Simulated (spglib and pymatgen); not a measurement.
# Zn3Au structure problem

A powder of Zn3Au is hexagonal.

Simulated powder pattern, Cu Kα, λ = 1.54184 Å (kinematic, ideal powder, no thermal factors, no anomalous dispersion; the 18 strongest lines at most, above 1 %, up to 2θ = 90°):

| 2θ (°) | I/Imax (%) |
|---|---|
| 18.75 | 11 |
| 27.02 | 33 |
| 32.78 | 13 |
| 38.03 | 24 |
| 39.14 | 29 |
| 42.98 | 100 |
| 51.95 | 7.6 |
| 55.09 | 9.2 |
| 55.71 | 15 |
| 63.76 | 3.3 |
| 68.71 | 16 |
| 72.67 | 3.0 |
| 73.57 | 20 |
| 75.29 | 4.2 |
| 82.03 | 20 |
| 82.90 | 3.2 |
| 84.11 | 3.1 |
| 84.57 | 14 |

Problem. Index the lines and give the lattice centring and cell parameters.

Solution. Centring P, a = b = 5.464 Å, c = 4.603 Å, α = β = 90.00°, γ = 120.00°. Lines: 18.75° (1 0 -1 0), 27.02° (1 0 -1 1), 32.78° (1 1 -2 0), 38.03° (2 0 -2 0), 39.14° (0002), 42.98° (2 0 -2 1), 51.95° (1 1 -2 2), 55.09° (2 1 -3 1), 55.71° (2 0 -2 2), 63.76° (1 0 -1 3), 68.71° (2 2 -4 0), 72.67° (3 0 -3 2), 73.57° (2 0 -2 3), 75.29° (3 1 -4 1), 82.03° (2 2 -4 2), 82.90° (2 1 -3 3), 84.11° (0004), 84.57° (4 0 -4 1). The structure behind the pattern has space group P6₃/mmc (No. 194); the lines alone need not fix it.

Structure: Materials Project mp-1188000, relaxed with DFT. (spglib and pymatgen; tolerance 0.01 Å.)
